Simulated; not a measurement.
DFT, PBE, plane waves, the program's default PAW files: unreconstructed Si(100) slab of 6 layers, 1x1, C adatom, atoms displaced (Si6C), unrelaxed, 7 atoms. Basis and mesh were picked for this test and aren't claimed converged.

- cell: 3.84, 3.84, 28.39 Å; 90, 90, 90°
- distance to the nearest atom: 2.05 to 2.39 Å
- task: single point
- k mesh: 6×6×1
- hamiltonian.xc: pbe
- kind of files: paw
- scf.occupations.method: gaussian
- scf.occupations.width: 0.1 eV
- scf.initial_density.chi_scale: 0.1
- output.forces: true
- binding of workers (--pin): off
- k-point pools (--kpoint-pools): 1
- memory maximum (--max-ram): 8GiB
- accuracy: medium (default)
- basis.precision: auto (default)
- basis.xc_grid: 2 (default)
- scf.eigensolver.kind: auto (default)
- scf.convergence.dr2_threshold: 1e-07 (default)
- scf.lower_state_search: light (default)
- k-points after symmetry: 20
- bands at the start: 21
- electrons: 28
- plane waves at Γ: 8239
- cutoff (eV): 420
- FFT grid: 27×27×192
- symmetry operations: 1

One run each.

All on 4 threads. Base settings, kept where nothing else is said: scf.mixing.algorithm = auto (default), scf.mixing.preconditioner = auto (default), scf.algorithm = auto (default) (scf.mixing.beta, scf.mixing.ndim, scf.mixing.q_tf not set). The settings tried:…
- scf.mixing.algorithm = anderson, scf.mixing.ndim = 4
- scf.mixing.algorithm = msr1
- scf.mixing.preconditioner = local_kerker
- the base settings
- scf.mixing.ndim = 16
- scf.algorithm = direct_min
- scf.mixing.ndim = 4
- scf.mixing.preconditioner = kerker_dos
- scf.mixing.algorithm = broyden, scf.mixing.preconditioner = kerker, scf.mixing.q_tf = 1.5 1/Å
- scf.mixing.algorithm = broyden, scf.mixing.preconditioner = kerker
- scf.mixing.preconditioner = kerker
- scf.mixing.algorithm = anderson
- scf.mixing.algorithm = anderson, scf.mixing.ndim = 1
- scf.mixing.algorithm = broyden, scf.mixing.beta = 0.1
- scf.mixing.algorithm = broyden, scf.mixing.preconditioner = none
- scf.mixing.algorithm = broyden, scf.mixing.beta = 0.3
- scf.mixing.preconditioner = none
- scf.mixing.algorithm = broyden, scf.mixing.beta = 1
- scf.mixing.algorithm = broyden, scf.mixing.preconditioner = kerker, scf.mixing.q_tf = 0.5 1/Å
- scf.mixing.algorithm = broyden, scf.mixing.beta = 0.7
- scf.mixing.algorithm = anderson, scf.mixing.ndim = 16
- scf.mixing.preconditioner = ldos
- scf.mixing.algorithm = broyden

Problem. Which settings need the fewest SCF iterations (all cycles of the run, searches included), which the most, and do any fail to converge?

Solution. Fewest SCF iterations (all cycles of the run, searches included), with those close behind: scf.algorithm = direct_min (9); scf.mixing.algorithm = broyden, scf.mixing.beta = 0.7 (12). Most among those that reach the base run's result: scf.mixing.algorithm = broyden, scf.mixing.preconditioner = kerker, scf.mixing.q_tf = 1.5 1/Å (40); scf.mixing.algorithm = broyden, scf.mixing.preconditioner = kerker (40); scf.mixing.preconditioner = kerker (38); scf.mixing.algorithm = broyden, scf.mixing.beta = 0.1 (37); scf.mixing.preconditioner = kerker_dos (36). No count from: scf.mixing.algorithm = anderson, scf.mixing.ndim = 1 (unfinished when stopped at the time that we allowed, after 38 SCF iterations (all cycles of the run, searches included)). All the others converged.

```tsv
setting	SCF iterations (all cycles of the run, searches included)	applications of H to a band	end
scf.algorithm = direct_min	9	59898	converged
scf.mixing.algorithm = broyden, scf.mixing.beta = 0.7	12	11897	converged
the base settings	13	13385	converged
scf.mixing.algorithm = msr1	13	13385	converged
scf.mixing.preconditioner = ldos	13	13385	converged
scf.mixing.algorithm = anderson, scf.mixing.ndim = 4	13	14920	converged
scf.mixing.algorithm = broyden	14	14677	converged
scf.mixing.algorithm = anderson	14	15964	converged
scf.mixing.algorithm = broyden, scf.mixing.beta = 1	14	14677	converged
scf.mixing.ndim = 4	14	13993	converged
scf.mixing.ndim = 16	14	14707	converged
scf.mixing.algorithm = anderson, scf.mixing.ndim = 16	15	14696	converged
scf.mixing.preconditioner = local_kerker	16	18536	converged
scf.mixing.preconditioner = none	20	39630	converged
scf.mixing.algorithm = broyden, scf.mixing.preconditioner = kerker, scf.mixing.q_tf = 0.5 1/Å	21	26393	converged
scf.mixing.algorithm = broyden, scf.mixing.preconditioner = none	23	41619	converged
scf.mixing.algorithm = broyden, scf.mixing.beta = 0.3	23	18283	converged
scf.mixing.preconditioner = kerker_dos	36	23465	converged
scf.mixing.algorithm = broyden, scf.mixing.beta = 0.1	37	26751	converged
scf.mixing.preconditioner = kerker	38	24021	converged
scf.mixing.algorithm = broyden, scf.mixing.preconditioner = kerker	40	23977	converged
scf.mixing.algorithm = broyden, scf.mixing.preconditioner = kerker, scf.mixing.q_tf = 1.5 1/Å	40	24789	converged
```

An iteration's cost differs between solvers, so these counts don't give the time.

Keys are those of the program.
